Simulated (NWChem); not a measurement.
Species: C2H3AlF2; SMILES [Al]([F])([CH]=C)[F]

```xyz
8

Al    -0.0282     0.4804     0.0000
F     -0.9296     1.8700     0.0000
F      1.6208     0.6538     0.0000
C     -0.7901    -1.2809     0.0000
C      0.0079    -2.3606     0.0000
H     -1.8750    -1.4486     0.0000
H     -0.3886    -3.3840     0.0000
H      1.1013    -2.2771     0.0000
```
Atoms are numbered in this order, from 1.

All runs: NWChem. Structure relaxed at the PBE0/def2-SVP level. Level r2SCAN/def2-SVP: energy and gradient on several grids; changes count from the extra-fine grid, which is no exact limit either.

| grid | size of the energy change (μHa) | largest change of a gradient component (μHa/bohr) |
|---|---|---|
| xcoarse | 6000 | 5000 |
| coarse | 1000 | 300 |
| medium | 700 | 100 |
| fine | 40 | 30 |
| xfine | < 10 | < 30 |
